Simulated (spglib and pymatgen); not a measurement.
## NaEuGeO₄ structure problem

This cell was written in a non-standard basis with a shifted origin.

```yaml
crystal:
  lattice:
    - [6.34283, -1.02215, -13.05804]
    - [5.59306, -7.32856, -7.30671]
    - [1.47366, -12.25763, -5.51617]
  atoms:
    - { symbol: Eu, position: [0.12917, 0.41129, 0.13075] }
    - { symbol: Eu, position: [0.63197, 0.90569, 0.63355] }
    - { symbol: Eu, position: [0.62917, 0.96647, 0.13075] }
    - { symbol: Eu, position: [0.13197, 0.46087, 0.63355] }
    - { symbol: Ge, position: [0.57269, 0.70678, 0.57427] }
    - { symbol: Ge, position: [0.07269, 0.89690, 0.57427] }
    - { symbol: Ge, position: [0.18845, 0.97526, 0.19003] }
    - { symbol: Ge, position: [0.68845, 0.16538, 0.19003] }
    - { symbol: Na, position: [0.63057, 0.93608, 0.88215] }
    - { symbol: Na, position: [0.63057, 0.43608, 0.38215] }
    - { symbol: Na, position: [0.13057, 0.93608, 0.88215] }
    - { symbol: Na, position: [0.13057, 0.43608, 0.38215] }
    - { symbol: O, position: [0.31053, 0.87075, 0.31211] }
    - { symbol: O, position: [0.81053, 0.78157, 0.31211] }
    - { symbol: O, position: [0.95061, 0.00141, 0.45219] }
    - { symbol: O, position: [0.42148, 0.13923, 0.21905] }
    - { symbol: O, position: [0.45061, 0.09059, 0.45219] }
    - { symbol: O, position: [0.92148, 0.47731, 0.21905] }
    - { symbol: O, position: [0.36401, 0.82569, 0.86559] }
    - { symbol: O, position: [0.86401, 0.61271, 0.86559] }
    - { symbol: O, position: [0.33966, 0.80287, 0.13723] }
    - { symbol: O, position: [0.39713, 0.25945, 0.89871] }
    - { symbol: O, position: [0.83966, 0.73293, 0.54525] }
    - { symbol: O, position: [0.42148, 0.73121, 0.62707] }
    - { symbol: O, position: [0.89713, 0.04647, 0.89871] }
    - { symbol: O, position: [0.33966, 0.39485, 0.54525] }
    - { symbol: O, position: [0.92148, 0.06929, 0.62707] }
    - { symbol: O, position: [0.83966, 0.14095, 0.13723] }
```

Question: What is the symmetry of this crystal? Give space group, standard cell and sites.

Answer: Orthorhombic, point group mmm, Pearson symbol oP28; the primitive cell holds 28 atoms. Sites, in one of the equivalent choices of origin:

Space group Pnma (No. 62); a = 11.7634 Å, b = 6.6687 Å, c = 5.3795 Å, α = β = γ = 90.00°

| atom | site | symmetry | x | y | z |
|---|---|---|---|---|---|
| Na | 4a | -1 | 0.0000 | 0.0000 | 0.0000 |
| Eu | 4c | .m. | 0.2224 | 0.7500 | 0.4986 |
| Ge | 4c | .m. | 0.0951 | 0.2500 | 0.4421 |
| O | 4c | .m. | 0.4554 | 0.2500 | 0.1800 |
| O | 4c | .m. | 0.1065 | 0.2500 | 0.7666 |
| O | 8d | 1 | 0.1690 | 0.0460 | 0.2909 |

Coordinates from mp-1019727 of the Materials Project (computed, not measured). (spglib and pymatgen; tolerance 0.01 Å.)
